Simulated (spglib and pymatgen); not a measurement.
Simulated powder pattern, Fe Kα, λ = 1.93735 Å (kinematic, ideal powder, no thermal factors, no anomalous dispersion; the 14 strongest lines at most, above 1 %, up to 2θ = 90°):

```
2θ (°)  I/Imax (%)
------  ----------
22.77           24
27.30           13
33.02          100
36.39           19
36.90           16
45.63           25
46.51           31
48.26           35
52.79           20
54.00           15
59.72           14
62.26           13
64.03           22
68.59           15
```

Problem. Pick the candidate that matches the pattern.
A) Nd3GaCoS7, P6₃ (No. 173), a = b = 9.9208 Å, c = 6.1124 Å, α = β = 90.00°, γ = 120.00°
B) Sm3GaCoS7, P6₃ (No. 173), a = b = 9.7620 Å, c = 6.1437 Å, α = β = 90.00°, γ = 120.00°
C) Er3GaCoS7, P6₃ (No. 173), a = b = 9.4783 Å, c = 6.1214 Å, α = β = 90.00°, γ = 120.00°
D) Tb3GaCoS7, P6₃ (No. 173), a = b = 9.5892 Å, c = 6.1225 Å, α = β = 90.00°, γ = 120.00°

Solution. C, Er3GaCoS7, P6₃ (No. 173), a = b = 9.4783 Å, c = 6.1214 Å, α = β = 90.00°, γ = 120.00°

Other candidates: Tb3GaCoS7, DFT-relaxed, Materials Project mp-1192199; Nd3GaCoS7, DFT-relaxed, Materials Project mp-1192335; Sm3GaCoS7, DFT-relaxed, Materials Project mp-1191739.

Coordinates from mp-1191530 of the Materials Project (computed, not measured). (spglib and pymatgen; tolerance 0.01 Å.)
